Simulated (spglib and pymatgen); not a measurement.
## Rb$_{5}$SiHO$_{5}$: a form to analyse

Consider the following.

```
CELL_PARAMETERS angstrom
      3.74651    -5.51104     0.00000
      3.74651     5.51104     0.00000
     -3.52994     0.00000    11.65672
ATOMIC_POSITIONS crystal
  Rb 0.26700 0.26700 0.03170
  Rb 0.73300 0.73300 0.96830
  Rb 0.09310 0.61430 0.19780
  Rb 0.90690 0.38570 0.80220
  Rb 0.38570 0.90690 0.80220
  Rb 0.61430 0.09310 0.19780
  Rb 0.78690 0.78690 0.39770
  Rb 0.21310 0.21310 0.60230
  Rb 0.30640 0.69360 0.50000
  Rb 0.69360 0.30640 0.50000
  Si 0.16980 0.16980 0.30470
  Si 0.83020 0.83020 0.69530
  H  0.21690 0.78310 0.00000
  H  0.78310 0.21690 0.00000
  O  0.30530 0.69470 0.00000
  O  0.69470 0.30530 0.00000
  O  0.02100 0.02100 0.17260
  O  0.97900 0.97900 0.82740
  O  0.39030 0.39030 0.29950
  O  0.60970 0.60970 0.70050
  O  0.00600 0.25280 0.37490
  O  0.99400 0.74720 0.62510
  O  0.74720 0.99400 0.62510
  O  0.25280 0.00600 0.37490
```

Problem. What is the symmetry of this crystal? Give space group, standard cell and sites.

Solution. Monoclinic, point group 2/m, Pearson symbol mS48; the primitive cell holds 24 atoms. Sites, in one of the equivalent choices of origin:

Space group C2/m (No. 12); a = 7.4930 Å, b = 11.0221 Å, c = 12.1795 Å, α = 90.00°, β = 106.85°, γ = 90.00°

```json
[
 {"atom": "Rb", "site": "4i", "symmetry": "m", "x": "0.2670", "y": "0.0000", "z": "0.0317"},
 {"atom": "Rb", "site": "8j", "symmetry": "1", "x": "0.3537", "y": "0.2606", "z": "0.1978"},
 {"atom": "Rb", "site": "4i", "symmetry": "m", "x": "0.2131", "y": "0.0000", "z": "0.6023"},
 {"atom": "Rb", "site": "4h", "symmetry": "2", "x": "0.5000", "y": "0.1936", "z": "0.5000"},
 {"atom": "Si", "site": "4i", "symmetry": "m", "x": "0.1698", "y": "0.0000", "z": "0.3047"},
 {"atom": "H", "site": "4g", "symmetry": "2", "x": "0.0000", "y": "0.2169", "z": "0.0000"},
 {"atom": "O", "site": "4g", "symmetry": "2", "x": "0.0000", "y": "0.3053", "z": "0.0000"},
 {"atom": "O", "site": "4i", "symmetry": "m", "x": "0.0210", "y": "0.0000", "z": "0.1726"},
 {"atom": "O", "site": "4i", "symmetry": "m", "x": "0.3903", "y": "0.0000", "z": "0.2995"},
 {"atom": "O", "site": "8j", "symmetry": "1", "x": "0.1294", "y": "0.1234", "z": "0.3749"}
]
```

Coordinates from mp-861513 of the Materials Project (computed, not measured). Analysis: spglib and pymatgen, 0.01 Å.
